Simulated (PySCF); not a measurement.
Gas-phase reaction: 4 ClO + 2 H2O ⇌ 4 HOCl + O2

Method: PySCF energies plus ideal-gas RRHO corrections (1 bar). 'Table' is the NASA 1993 thermochemical table (part measured, part estimated). † marks an energy on the PBE0/def2-TZVP geometry and frequencies; other levels use their own. 6-31G* has spherical d functions here. Open shells (unrestricted): ClO (multiplicity 2, electronic degeneracy 4), O2 (multiplicity 3); the rest are closed-shell singlets. Spin-orbit splitting is ignored; it lowers the true energy and changes the entropy of ClO. B3LYP is the form with VWN-RPA correlation. The harmonic model lacks anharmonicity and excited electronic states, which grow with temperature; levels with a mode under 35 cm⁻¹ are left out. The table's entry may be an old estimate for ClO, HOCl (not checked at source).

```tsv
level	ΔH°(298 K), kJ	minus table	ΔG°(1800 K), kJ
table	-219.1	-	31.5
B3LYP/6-31G*	-271.7	-52.6	-18.4
M06-2X/def2-TZVP†	-267.9	-48.8	-14.3
PBE/def2-SVP	-302.4	-83.3	-53.3
PBE/def2-TZVP†	-215.3	3.8	38.3
PBE0/def2-QZVP†	-212.1	7.0	41.5
```
